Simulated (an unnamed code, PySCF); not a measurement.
Isomers of C3H7F: 1 is CC(C)F, 2 is CCCF; one conformer of each (the lowest of an xTB search), B3LYP-D3(BJ)/def2-TZVP minima.
Isomer 1 (charge 0, multiplicity 1):
```xyz
11

C      1.2296     0.1575    -0.3712
C      0.0703    -0.2979     0.4878
C     -1.2835     0.1648    -0.0044
F      0.0693    -1.7082     0.5093
H      1.0933    -0.1759    -1.4016
H      1.2982     1.2471    -0.3659
H      2.1682    -0.2491     0.0058
H      0.2228     0.0124     1.5259
H     -2.0775    -0.2361     0.6259
H     -1.4496    -0.1693    -1.0302
H     -1.3412     1.2548     0.0185
```
Isomer 2 (charge 0, multiplicity 1):
| atom | x (Å) | y (Å) | z (Å) |
|---|---|---|---|
| C | -1.2942 | -0.1905 | -0.0744 |
| C | 0.0011 | 0.5818 | 0.1682 |
| C | 1.2178 | -0.2859 | -0.0643 |
| F | 2.3878 | 0.4451 | 0.1634 |
| H | -2.1638 | 0.4446 | 0.0961 |
| H | -1.3757 | -1.0506 | 0.5942 |
| H | -1.3504 | -0.5606 | -1.1007 |
| H | 0.0307 | 0.9607 | 1.1928 |
| H | 0.0561 | 1.4484 | -0.4953 |
| H | 1.2330 | -1.1429 | 0.6146 |
| H | 1.2577 | -0.6501 | -1.0945 |

No zero-point or thermal terms.

Cores are frozen in the correlated methods.

Codes used: unnamed code; PySCF for the dispersion terms. Values without a source in brackets are computed.

Task: What electronic energy of isomer 2 less that of isomer 1 does SVWN5/def2-TZVPP give?

Result: 23 kJ/mol
